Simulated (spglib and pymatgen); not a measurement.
## LaMg₃ in I4/mmm

Space group I4/mmm (No. 139); a = b = 5.3759 Å, c = 7.2702 Å, α = β = γ = 90.00°

```csv
atom,site,symmetry,x,y,z
La,2a,4/mmm,0.0000,0.0000,0.0000
Mg,2b,4/mmm,0.0000,0.0000,0.5000
Mg,4d,-4m2,0.0000,0.5000,0.2500
```

In a 2×2×2 supercell of the conventional cell, repeated periodically, the La atom at (0.0000, 0.0000, 0.0000) of the first cell is removed; no atom relaxes.

Question: Which space group has the crystal after this change?

Answer: Tetragonal, point group 4/mmm (order 16, from 16), Pearson symbol tP63. Geometry alone; nothing is said of energy. Sites in one of the equivalent settings:

Space group P4/mmm (No. 123); a = 10.7519 Å, b = 10.7519 Å, c = 14.5404 Å, α = 90.00°, β = 90.00°, γ = 90.00°

```json
[
 {"atom": "La", "site": "1b", "symmetry": "4/mmm", "x": "0.0000", "y": "0.0000", "z": "0.5000"},
 {"atom": "La", "site": "2f", "symmetry": "mmm.", "x": "0.0000", "y": "0.5000", "z": "0.0000"},
 {"atom": "La", "site": "2e", "symmetry": "mmm.", "x": "0.0000", "y": "0.5000", "z": "0.5000"},
 {"atom": "La", "site": "1c", "symmetry": "4/mmm", "x": "0.5000", "y": "0.5000", "z": "0.0000"},
 {"atom": "La", "site": "1d", "symmetry": "4/mmm", "x": "0.5000", "y": "0.5000", "z": "0.5000"},
 {"atom": "Mg", "site": "2g", "symmetry": "4mm", "x": "0.0000", "y": "0.0000", "z": "0.2500"},
 {"atom": "Mg", "site": "4i", "symmetry": "2mm.", "x": "0.0000", "y": "0.5000", "z": "0.2500"},
 {"atom": "Mg", "site": "2h", "symmetry": "4mm", "x": "0.5000", "y": "0.5000", "z": "0.2500"},
 {"atom": "Mg", "site": "8s", "symmetry": ".m.", "x": "0.0000", "y": "0.2500", "z": "0.1250"},
 {"atom": "Mg", "site": "8s", "symmetry": ".m.", "x": "0.0000", "y": "0.2500", "z": "0.3750"},
 {"atom": "Mg", "site": "8t", "symmetry": ".m.", "x": "0.2500", "y": "0.5000", "z": "0.1250"},
 {"atom": "Mg", "site": "8t", "symmetry": ".m.", "x": "0.2500", "y": "0.5000", "z": "0.3750"},
 {"atom": "La", "site": "8r", "symmetry": "..m", "x": "0.2500", "y": "0.2500", "z": "0.2500"},
 {"atom": "Mg", "site": "4j", "symmetry": "m.2m", "x": "0.2500", "y": "0.2500", "z": "0.0000"},
 {"atom": "Mg", "site": "4k", "symmetry": "m.2m", "x": "0.2500", "y": "0.2500", "z": "0.5000"}
]
```

The structure is the DFT-relaxed one (GGA, GGA+U or r2SCAN) of Materials Project entry mp-1094174. (spglib and pymatgen; tolerance 0.01 Å.)
